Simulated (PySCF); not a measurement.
Ligands exchanged one at a time, In F-NH2. Gas-phase values, no solvent. One relaxed conformer stands for each flexible species; it need not be the lowest. Strings in code marks are SMILES.

All values below come from r2SCAN-D4/def2-TZVP in PySCF. All candidates: neutral, multiplicity 1. Excitations are Tamm–Dancoff values on a coarser integration grid. The basis has no diffuse functions, so Rydberg states are missing or too high.

| Item | Result |
|---|---|
| HOMO–LUMO gap | 5.45 eV |
| T1 excitation (TDA) | 5.06 eV |
| S1 excitation (TDA) | 5.66 eV |

### Question
Say which member has these values.
A. `[NH2][In]([F])[F]`
B. `[F][In]([F])[F]`
C. `[NH2][In]([NH2])[F]`
D. `[NH2][In]([NH2])[NH2]`

### Answer
B, `[F][In]([F])[F]`. The others give `[NH2][In]([F])[F]`: 4.36 eV, 3.76 eV, 4.76 eV; `[NH2][In]([NH2])[NH2]`: 4.46 eV, 3.98 eV, 4.68 eV; `[NH2][In]([NH2])[F]`: 4.59 eV, 4.13 eV, 4.74 eV
